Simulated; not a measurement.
# La2PbS4 (I-42d):Ta_La, thermodynamic levels from a 28-atom cell

Charge states of Ta_La in La2PbS4 (I-42d), set against the band edges. Model: a cell of 28 host atoms with 1 La taken out and 1 Ta put in.

Method: place-levels on PBEsol runs: charge-transition levels and formation energies with image-charge correction and potential alignment at the atomic sites; PAW set soft_1.

**1. Starting point**

The cell holds 28 atoms: 7 La, 1 Ta, 4 Pb and 16 S. Its edges and angles: a = 8.687 Å, b = 8.687 Å, c = 8.646 Å, α = 90.0°, β = 90.0°, γ = 90.0°. It derives from La2PbS4 (space group I-42d). Nearest the centre at fractional (0.750, 0.365, 0.375): Ta6 at 0.00 Å, S28 at 2.89 Å, S18 at 2.89 Å, S21 at 2.92 Å, S19 at 2.92 Å, S16 at 3.03 Å, S14 at 3.03 Å, S26 at 3.11 Å.

The host's dielectric constants go in as inputs: (9.96, 9.96, 9.64) for the electrons alone, (38.55, 38.55, 34.96) with the ions, computed on the host (DFPT, PBEsol).

The cell's shortest repeat is 8.6 Å.

**2. The runs of each charge state**

A transition level is the Fermi level at which two charge states cost the same, so each charge needs its own total energy, at its own relaxed structure.

Random displacements of about 0.05 Å break the site symmetry at the start, so that the relaxation can reach a distorted minimum if there is one. Forces are taken at one point at (¼, ¼, ¼). The cell holds 1 electron fewer than the neutral one, with a uniform background that keeps it neutral on the whole. The electron count is odd, so at least one spin is unpaired; this run locks the moment at 1 μB.

The sampling was tested on the host first: at the k-points planned (1x1x1 shifted 0.25 0.25 0.25) its energy lies -0.004 eV an atom from the dense-mesh value, under the bound of 0.02 eV set for this test; that bounds the host's error, not the defect's.

One state's input; the others differ in charge, spin, start and seed, and in occupations where the table says so.

The input, qp1_M1.relax/input.yaml:

```yaml
crystal:
  lattice:
    - [8.68710167, 0.0, 0.0]
    - [0.0, 8.68710167, 0.0]
    - [0.0, 0.0, 8.64638691]
  atoms:
    - { symbol: La, position: [0.13486872, 0.25, 0.125] }
    - { symbol: La, position: [0.63486872, 0.75, 0.625] }
    - { symbol: La, position: [0.36513128, 0.25, 0.625] }
    - { symbol: La, position: [0.86513128, 0.75, 0.125] }
    - { symbol: La, position: [0.25, 0.86513128, 0.875] }
    - { symbol: Ta, position: [0.75, 0.36513128, 0.375] }
    - { symbol: La, position: [0.25, 0.63486872, 0.375] }
    - { symbol: La, position: [0.75, 0.13486872, 0.875] }
    - { symbol: Pb, position: [0.0, 0.5, 0.75] }
    - { symbol: Pb, position: [0.5, 0.0, 0.25] }
    - { symbol: Pb, position: [0.0, 0.0, 0.5] }
    - { symbol: Pb, position: [0.5, 0.5, 0.0] }
    - { symbol: S, position: [0.32896267, 0.57642261, 0.69420327] }
    - { symbol: S, position: [0.82896267, 0.07642261, 0.19420327] }
    - { symbol: S, position: [0.17103733, 0.57642261, 0.05579673] }
    - { symbol: S, position: [0.67103733, 0.07642261, 0.55579673] }
    - { symbol: S, position: [0.32896267, 0.92357739, 0.55579673] }
    - { symbol: S, position: [0.82896267, 0.42357739, 0.05579673] }
    - { symbol: S, position: [0.07642261, 0.32896267, 0.44420327] }
    - { symbol: S, position: [0.57642261, 0.82896267, 0.94420327] }
    - { symbol: S, position: [0.42357739, 0.32896267, 0.30579673] }
    - { symbol: S, position: [0.92357739, 0.82896267, 0.80579673] }
    - { symbol: S, position: [0.42357739, 0.17103733, 0.94420327] }
    - { symbol: S, position: [0.92357739, 0.67103733, 0.44420327] }
    - { symbol: S, position: [0.07642261, 0.17103733, 0.80579673] }
    - { symbol: S, position: [0.57642261, 0.67103733, 0.30579673] }
    - { symbol: S, position: [0.17103733, 0.92357739, 0.19420327] }
    - { symbol: S, position: [0.67103733, 0.42357739, 0.69420327] }
  host:
    repeats: [1, 1, 1]
    atoms:
      - { symbol: La, position: [0.13486872, 0.25, 0.125] }
      - { symbol: La, position: [0.63486872, 0.75, 0.625] }
      # ... 26 more atoms of the perfect host
total_charge: 1
basis:
  ecutwfc: 420
  xc_grid: 2
hamiltonian:
  xc: pbesol
  pseudopotentials: { kind: paw, paw: { folder: soft_1 }, xc_functional: pbe }
kpoints:
  mp_grid: { grid: [1, 1, 1], shift: [0.25, 0.25, 0.25] }
magnetization:
  spin_polarized: true
  initial_magnetization: 1
  spin_locking: { lock_magnetization: hard }
scf:
  occupations: { method: fixed }
  max_iter: 60
output:
  forces: true
  charged_corrections:
    epsilon: [9.96, 9.96, 9.64]
    static_epsilon: [38.55, 38.55, 34.96]
    defect_position: [0.75, 0.365131, 0.375]
relax:
  f_tol: 0.02
  max_steps: 80
  random_displacement: { amplitude: 0.05, seed: 2206 }
checkpoint:
  write: "../qp1_M1.relax.run"
  compress: false
  write_wavefunctions: true
  write_every: 100000
```

On the command line:

```bash
$ dft run input.yaml --threads 4 --pin off --max-ram 15073MiB --backend cpu --events-out ev --progress --plain --runs-dir out
```

The run of this state that the levels use, under PBEsol:

The input, qp1_M1.point/input.yaml:

```yaml
crystal:
  checkpoint: "../qp1_M1.relax.run"
  host: checkpoint
total_charge: 1
basis:
  ecutwfc: 420
  xc_grid: 2
hamiltonian:
  xc: pbesol
  pseudopotentials: { kind: paw, paw: { folder: soft_1 }, xc_functional: pbe }
kpoints:
  mp_grid: { grid: [1, 1, 1], shift: [0.25, 0.25, 0.25] }
magnetization:
  spin_polarized: true
  initial_magnetization: 1
  spin_locking: { lock_magnetization: hard }
scf:
  occupations: { method: fixed }
  max_iter: 60
output:
  forces: true
  eigenvalues: true
  charged_corrections:
    epsilon: [9.96, 9.96, 9.64]
    static_epsilon: [38.55, 38.55, 34.96]
    defect_position: [0.75, 0.365131, 0.375]
  eigenstates: { localisation: true }
  populations: true
  efg: {}
checkpoint:
  read: "../qp1_M1.relax.run"
  write: "../qp1_M1.point.run"
  compress: false
  write_wavefunctions: false
  write_every: 100000
```

Relaxations under PBEsol at one point at (¼, ¼, ¼); times on 4 threads of Arm Neoverse V2, shared host:

```tsv
charge	moment (μB)	occupations	outcome	steps	largest displacement against the far atoms (Å)	time
0	0	fixed	converged	14	0.67	49 s
+1	1	fixed	converged	16	0.64	2.1 min
+2	0	fixed	converged	22	0.58	68 s
0	2	fixed	converged	9	0.58	66 s
```

Single points under PBEsol at one point at (¼, ¼, ¼); times on 4 threads of Arm Neoverse V2, shared host:

```tsv
charge	moment (μB)	occupations	outcome	time
0	0	fixed	converged	4.3 s
+1	1	fixed	converged	11 s
+2	0	fixed	converged	3.8 s
0	2	fixed	converged	12 s
```

Distances (Å) from Ta6 to the nearest atoms after relaxation with PBEsol:

```tsv
charge	moment (μB)	1.	2.	3.	4.	5.	6.
0	0	S 2.49	S 2.52	S 2.52	S 2.56	S 2.56	S 2.56
0	2	S 2.54	S 2.54	S 2.57	S 2.59	S 2.60	S 2.65
+1	1	S 2.49	S 2.50	S 2.54	S 2.54	S 2.54	S 2.55
+2	0	S 2.49	S 2.49	S 2.50	S 2.50	S 2.50	S 2.53
```

**3. place-levels, PBEsol, one point at (¼, ¼, ¼)**

A charged cell interacts with its images and the background, and its potential has another zero than the host's. place-levels removes the first by a point-charge model, screened by the static dielectric constant since the ions have relaxed around the charge, and the second by comparing potentials at atoms far from the defect.

The host is a run of the defect-free crystal in the same cutoffs, grids and k-points, so that basis and sampling errors cancel in part in the differences. Its band edges come from a run of the primitive cell that searches the zone for them. Chemical potentials are energies per atom of La (dhcp) and Ta (bcc), run with the same functional and cutoff.

The input, levels.point.yaml:

```yaml
host:
  run: host.point.run
  levels_from: { run: edges.point.run }
states: [q0.point.run, qp1_M1.point.run, qp2.point.run, q0_M2.point.run]
geometry_from:
  q0.point.run: q0.relax.run
  qp1_M1.point.run: qp1_M1.relax.run
  qp2.point.run: qp2.relax.run
  q0_M2.point.run: q0_M2.relax.run
  host.point.run: host.relax.run
chemical_potentials:
  La:
    energy: -6161.471795
    dataset: "<sha256 of the dataset>"
  Ta:
    energy: -9807.402848
    dataset: "<sha256 of the dataset>"
epsilon: [9.96, 9.96, 9.64]
static_epsilon: [38.55, 38.55, 34.96]
vertical:
  - { from: qp1_M1.point.run, to: qp1_M1.point_neutral.run }
  - { from: qp2.point.run, to: qp2.point_neutral.run }
```

On the command line:

```bash
$ dft place-levels levels.point.yaml -- --threads 4 --pin off --max-ram 15073MiB
```

Numbers of over 12 decimals in the logs are rounded to 6 here.

The log of the run:

```text
[... repeated set-up lines and file paths are left out, and long positions are rounded to six places ...]
(+2/+1) 1.234 eV above the valence edge, 0.852 eV under the conduction edge
(+1/0) 1.524 eV above the valence edge, 0.562 eV under the conduction edge
formation energy of charge +2: +2.724 eV with the Fermi level at the valence edge
formation energy of charge +1: +3.959 eV with the Fermi level at the valence edge
formation energy of charge 0: +5.483 eV with the Fermi level at the valence edge
vertical +1 to 0: no energy, since no alignment is typed
  the change from vertical[0].from (qp1_M1.point.run) to vertical[0].to (qp1_M1.point_neutral.run): by its potential at epsilon [9.96, 9.96, 9.64] it stands at 0.735 0.318 0.361, with an rms radius of about 3.6 Å (2.2 1.7 2.2 Å across the planes of the cell's [...]
vertical +2 to 0: no energy, since no alignment is typed
  the change from vertical[1].from (qp2.point.run) to vertical[1].to (qp2.point_neutral.run): by its potential at epsilon [9.96, 9.96, 9.64] it stands at 0.722 0.335 0.366, with an rms radius of about 3.5 Å (2.2 1.7 2.2 Å across the planes of the cell's [...]
  edges by pbesol of host.levels_from (edges.point.run), its mesh sampled to repeats of 37.56 Å (the valence edge +0.170 eV and the conduction edge -0.166 eV from those of the host's own run), gap 2.087 eV; the host is sampled to repeats of 12.26 Å
  the defect's cells are sampled to repeats of 12.26 Å, like sampling
  charge +2: -114189.6694 eV with its correction of -0.120 eV, at epsilon [38.55, 38.55, 34.96], aligned at sites: -0.1861 eV, mean over 11 atomic sites at or beyond 4.32 Å from the host's site at [0.7514, 0.3648, 0.3754] by the defect at [0.7500, 0.3651, [...]
  charge +1: -114179.1710 eV with its correction of -0.113 eV, at epsilon [38.55, 38.55, 34.96], aligned at sites: -0.1760 eV, mean over 11 atomic sites at or beyond 4.32 Å from the host's site at [0.7514, 0.3648, 0.3754] by the defect at [0.7500, 0.3651, [...]
  charge 0: +0.000 eV for its dipole among its images, +0.035 omitted
  charge 0: states[0] (q0.point.run) stands 0.028 eV higher, with a moment of 0.00 μB against 2.00
  of states[2] (qp2.point.run): it parts from the run at its places by a charge that spreads by about 2.2 Å along one vector (1.5 Å or more is wide), by its potential at epsilon [9.96, 9.96, 9.64], taken for that of held ions (one typed too small widens it), [...]
  of states[1] (qp1_M1.point.run): it parts from the run at its places by a charge that spreads by about 2.2 Å along one vector (1.5 Å or more is wide), by its potential at epsilon [9.96, 9.96, 9.64], taken for that of held ions (one typed too small widens [...]
  of states[3] (q0_M2.point.run): its alignment with the host at atomic sites is doubtful: the mean over the far sites moves by -0.0731 eV from their farther parts to their nearer, more than 0.05 eV. [...]
  of states[0] (q0.point.run): its alignment with the host at atomic sites is doubtful: the mean over the far sites moves by -0.0703 eV from their farther parts to their nearer, more than 0.05 eV. [...]
  of vertical[0].from (qp1_M1.point.run): its displacements don't fall off away from the defect: farther atoms stand 0.069 Å off the host's places. [...]
  of vertical[0].to (qp1_M1.point_neutral.run): its displacements don't fall off away from the defect: farther atoms stand 0.069 Å off the host's places. [...]
  of vertical[1].from (qp2.point.run): its displacements don't fall off away from the defect: farther atoms stand 0.067 Å off the host's places. [...]
  of vertical[1].to (qp2.point_neutral.run): its displacements don't fall off away from the defect: farther atoms stand 0.067 Å off the host's places. [...]
```

The job ended after 0.24 s (4 threads of Arm Neoverse V2, shared host).

Under PBEsol the gap is 2.09 eV, (+2/+1) 1.23, (+1/0) 1.52 eV.

Levels between the charges placed, in eV above the valence top:

```tsv
	gap (eV)	(+2/+1)	(+1/0)
PBEsol	2.09	1.23	1.52
```

Corrections by state:

```tsv
charge	moment (μB)	image terms and alignment (eV)	band filling (eV)	ε used	over the lowest of its charge, as the program ranks them, band filling apart (eV)
+2	0.0	-0.120	-	principal values (34.96, 38.55, 38.55)	0.000
+1	1.0	-0.113	-	principal values (34.96, 38.55, 38.55)	0.000
0	2.0	0.000	-	-	0.000
0	0.0	0.000	-	-	0.028
```

The charged structures listed were also run neutral, and place-levels reads from each pair, by the potential or the spins, how wide the charge is by which they differ; that can be the carrier of either run.

```tsv
charge	rms radius (Å)	spread where it is widest against the cell (Å)	wide from (Å)	reading
+2	3.5	2.23	1.50	wide
+1	3.6	2.23	1.50	wide
```

The neutral runs of these pairs need not share the spin of the lowest neutral state, and very wide values only mean spread over the cell.

From the program's caveats on the states, each cut to its opening words:

- charge +2, +1 (1 μB): it parts from the run at its places by a charge that spreads by about 2.2 Å along one vector (1.5 Å or more is wide), by its potential at epsilon [9.96, 9.96, [...]
- charge +2: the far atoms show a dipole or second moment of the defect's charge, for which the correction takes or leaves out 0.081 eV: further moments aren't read, and [...]
- charge +2: its displacements don't fall off away from the defect: farther atoms stand 0.067 Å off the host's places
- charge +1 (1 μB): its alignment with the host at atomic sites is doubtful: the mean over the far sites moves by -0.0518 eV from their farther parts to their nearer, more than [...]
- charge +1 (1 μB): the far atoms show a dipole or second moment of the defect's charge, for which the correction takes or leaves out 0.071 eV: further moments aren't read, and [...]
- charge +1 (1 μB): its displacements don't fall off away from the defect: farther atoms stand 0.069 Å off the host's places
- charge 0 (2 μB): its alignment with the host at atomic sites is doubtful: the mean over the far sites moves by -0.0731 eV from their farther parts to their nearer, more than [...]
- charge 0 (2 μB): its displacements don't fall off away from the defect: farther atoms stand 0.057 Å off the host's places
- charge 0: its alignment with the host at atomic sites is doubtful: the mean over the far sites moves by -0.0703 eV from their farther parts to their nearer, more than [...]
- charge 0: its displacements don't fall off away from the defect: farther atoms stand 0.075 Å off the host's places

Chemical potentials of the elements' reference phases, run alike. Formation energies (elemental references), with the Fermi level at the valence top and at the conduction bottom (gap 2.09 eV):

```tsv
charge	at valence top (eV)	at conduction bottom (eV)	correction included (eV)
+2	2.72	6.90	-0.12
+1	3.96	6.05	-0.11
0	5.48	5.48	0.00
```

(Fermi level (eV), lowest formation energy (eV)): (0.00, 2.72), (0.19, 3.10), (0.38, 3.48), (0.57, 3.86), (0.76, 4.24), (0.95, 4.62), (1.14, 5.00), (1.33, 5.29), (1.52, 5.48), (1.71, 5.48), (1.90, 5.48), (2.09, 5.48)

**4. Placing the levels, PBEsol, cutoff 200**

qp1_M1.s0/input.yaml, as its differences from qp1_M1.point/input.yaml of step 2:

```diff
@@ -5,3 +5,3 @@
 basis:
-  ecutwfc: 420
+  ecutwfc: 200
   xc_grid: 2
@@ -26,8 +26,4 @@
     defect_position: [0.75, 0.365131, 0.375]
-  eigenstates: { localisation: true }
-  populations: true
-  efg: {}
 checkpoint:
-  read: "../qp1_M1.relax.run"
-  write: "../qp1_M1.point.run"
+  write: "../qp1_M1.s0.run"
   compress: false
```

Run time: 6 s. Hardware: 4 threads; peak memory 0.7 GiB.

The input, levels.s0.yaml:

```yaml
host:
  run: host.s0.run
  levels_from: { run: edges.s0.run }
states: [q0.s0.run, qp1_M1.s0.run, qp2.s0.run, q0_M2.s0.run]
geometry_from:
  q0.s0.run: q0.relax.run
  qp1_M1.s0.run: qp1_M1.relax.run
  qp2.s0.run: qp2.relax.run
  q0_M2.s0.run: q0_M2.relax.run
  host.s0.run: host.relax.run
```

On the command line:

```bash
$ dft place-levels levels.s0.yaml -- --threads 4 --pin off --max-ram 15073MiB
```

The log of the run:

```text
(+2/+1) 1.355 eV above the valence edge, 0.797 eV under the conduction edge
(+1/0) 1.639 eV above the valence edge, 0.512 eV under the conduction edge
  edges by pbesol of host.levels_from (edges.s0.run), its mesh sampled to repeats of 37.56 Å (the valence edge +0.123 eV and the conduction edge -0.239 eV from those of the host's own run), gap 2.152 eV; the host is sampled to repeats of 12.26 Å
[... the lines on each state left out ...]
```

Elapsed: 0.17 s, on 4 threads.

Under PBEsol the gap is 2.15 eV, (+2/+1) 1.35, (+1/0) 1.64 eV; the stage before (PBEsol) gave a gap of 2.09 eV and levels within 0.12 eV of these.

**5. place-levels, PBEsol, cutoff 250**

qp1_M1.s1/input.yaml, as its differences from qp1_M1.s0/input.yaml of step 4:

```diff
@@ -5,3 +5,3 @@
 basis:
-  ecutwfc: 200
+  ecutwfc: 250
   xc_grid: 2
@@ -27,3 +27,3 @@
 checkpoint:
-  write: "../qp1_M1.s0.run"
+  write: "../qp1_M1.s1.run"
   compress: false
```

The job ended after 8.4 s (4 threads; peak memory 0.83 GiB; 31 s of CPU time).

The input, levels.s1.yaml:

```yaml
host:
  run: host.s1.run
  levels_from: { run: edges.s1.run }
states: [q0.s1.run, qp1_M1.s1.run, qp2.s1.run, q0_M2.s1.run]
geometry_from:
  q0.s1.run: q0.relax.run
  qp1_M1.s1.run: qp1_M1.relax.run
  qp2.s1.run: qp2.relax.run
  q0_M2.s1.run: q0_M2.relax.run
  host.s1.run: host.relax.run
```

On the command line:

```bash
$ dft place-levels levels.s1.yaml -- --threads 4 --pin off --max-ram 15073MiB
```

The log of the run:

```text
(+2/+1) 1.254 eV above the valence edge, 0.853 eV under the conduction edge
(+1/0) 1.541 eV above the valence edge, 0.565 eV under the conduction edge
[...]
[... the lines on each state left out ...]
```

The job ended after 0.17 s (4 threads).

Under PBEsol the gap is 2.11 eV, (+2/+1) 1.25, (+1/0) 1.54 eV; the stage before (PBEsol) gave a gap of 2.15 eV and levels within 0.10 eV of these.

**6. Placing the levels, PBEsol, cutoff 460**

qp1_M1.s2/input.yaml, as its differences from qp1_M1.s1/input.yaml of step 5:

```diff
@@ -5,3 +5,3 @@
 basis:
-  ecutwfc: 250
+  ecutwfc: 460
   xc_grid: 2
@@ -27,3 +27,3 @@
 checkpoint:
-  write: "../qp1_M1.s1.run"
+  write: "../qp1_M1.s2.run"
   compress: false
```

Run time: 16 s. Hardware: 4 threads; peak memory 1.5 GiB; 62 s of CPU time.

The input, levels.s2.yaml:

```yaml
host:
  run: host.s2.run
  levels_from: { run: edges.s2.run }
states: [q0.s2.run, qp1_M1.s2.run, qp2.s2.run, q0_M2.s2.run]
geometry_from:
  q0.s2.run: q0.relax.run
  qp1_M1.s2.run: qp1_M1.relax.run
  qp2.s2.run: qp2.relax.run
  q0_M2.s2.run: q0_M2.relax.run
  host.s2.run: host.relax.run
```

On the command line:

```bash
$ dft place-levels levels.s2.yaml -- --threads 4 --pin off --max-ram 15073MiB
```

The log of the run:

```text
(+2/+1) 1.234 eV above the valence edge, 0.852 eV under the conduction edge
(+1/0) 1.524 eV above the valence edge, 0.562 eV under the conduction edge
[...]
[... the lines on each state left out ...]
```

The job ended after 0.16 s (4 threads).

Under PBEsol the gap is 2.09 eV, (+2/+1) 1.23, (+1/0) 1.52 eV; the stage before (PBEsol) gave a gap of 2.11 eV and levels within 0.02 eV of these.

[end of part 1 of 2]

[Logs are printed without paths, hosts, clocks, repeated set-up lines and the standing remarks that a program may print on its own settings, such as how far it seeks lower states.]

[Hosts, paths, dates, database ids (printed as entryN), source tags and the programs' standing remarks are cut or masked in the printed files.]

[Where a table of states has a column of steps, it counts the stored structures, which are thinned; the runs took as many ionic steps or more.]

[A defect's name tells the site on which it was built; relaxed atoms can leave that site.]

[For some hosts the program warned that the k-mesh of the response run may be too coarse for force constants and the static dielectric constant; such warnings are not shown here.]
